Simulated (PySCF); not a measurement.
Gas-phase reaction: H₂S + 2 C₂H₂ (acetylene) ⇌ (CH₃)₂S + 2 C

Method: PySCF energies plus ideal-gas RRHO corrections (1 bar). † marks an energy on the PBE0/def2-TZVP geometry and frequencies; other levels use their own. CCSD(T) freezes the core. Open shells (unrestricted): C (multiplicity 3, electronic degeneracy 9); the rest are closed-shell singlets. Spin-orbit splitting is ignored; it lowers the true energy and changes the entropy of C. CCSD(T) isn't extrapolated to the basis-set limit; its ΔH°(298 K) is 909.8 kJ in def2-SVP and 916.4 kJ in def2-TZVPP. The harmonic model lacks anharmonicity and excited electronic states, which grow with temperature; levels with a mode under 35 cm⁻¹ are left out. Internal rotation in (CH₃)₂S is treated as a harmonic vibration of one conformer, which makes the entropy rough.

```
level               ΔE electronic, kJ  ΔH°(298 K), kJ  ΔS°(298 K), J/K  ΔG°(1200 K), kJ
------------------  -----------------  --------------  ---------------  ---------------
BLYP/def2-TZVP†                   974             989               -7              998
CCSD(T)/def2-SVP†                 895             910               -7              918
HF/def2-TZVP†                     599             614               -7              622
PBE/def2-SVP                      980             994               -7             1001
PBE0/def2-SVP†                    918             933               -7              942
r2SCAN/def2-TZVP†                 911             926               -7              934
ωB97X-V/def2-TZVP†                897             912               -7              920
```
ΔH° is lowest at HF/def2-TZVP† and highest at PBE/def2-SVP. No reference value is set beside these.
